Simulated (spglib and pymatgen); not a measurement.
Simulated powder pattern, Fe Kα, λ = 1.93735 Å (kinematic, ideal powder, no thermal factors, no anomalous dispersion; the 14 strongest lines at most, above 1 %, up to 2θ = 90°):

| 2θ (°) | I/Imax (%) |
|---|---|
| 34.25 | 100 |
| 34.75 | 79 |
| 35.71 | 8.7 |
| 38.49 | 23 |
| 39.71 | 20 |
| 41.88 | 16 |
| 56.50 | 22 |
| 58.18 | 21 |
| 58.43 | 15 |
| 66.93 | 11 |
| 67.23 | 8.3 |
| 68.29 | 13 |
| 71.30 | 10 |
| 72.17 | 9.3 |

Which structure gives this pattern?
A. Nd2CuO4, C2/m (No. 12), a = 5.6355 Å, b = 5.6435 Å, c = 6.5237 Å, α = γ = 90.00°, β = 113.06°
B. Na(WO3)2, Imm2 (No. 44), a = 5.5291 Å, b = 7.8186 Å, c = 5.5282 Å, α = β = γ = 90.00°
C. Nd2WO6, C2/c (No. 15), a = 17.1295 Å, b = 11.7543 Å, c = 5.7047 Å, α = γ = 90.00°, β = 108.30°
D. WO2F, C2/c (No. 15), a = 9.9523 Å, b = 5.5059 Å, c = 5.5023 Å, α = γ = 90.00°, β = 123.51°

C, Nd2WO6, C2/c (No. 15), a = 17.1295 Å, b = 11.7543 Å, c = 5.7047 Å, α = γ = 90.00°, β = 108.30°

Other candidates: Nd2CuO4, DFT-relaxed, Materials Project mp-33916; Na(WO3)2, DFT-relaxed, Materials Project mp-690535; WO2F, DFT-relaxed, Materials Project mp-2675517.

The structure is the DFT-relaxed one (GGA, GGA+U or r2SCAN) of Materials Project entry mp-18479. Worked out with spglib and pymatgen to 0.01 Å.
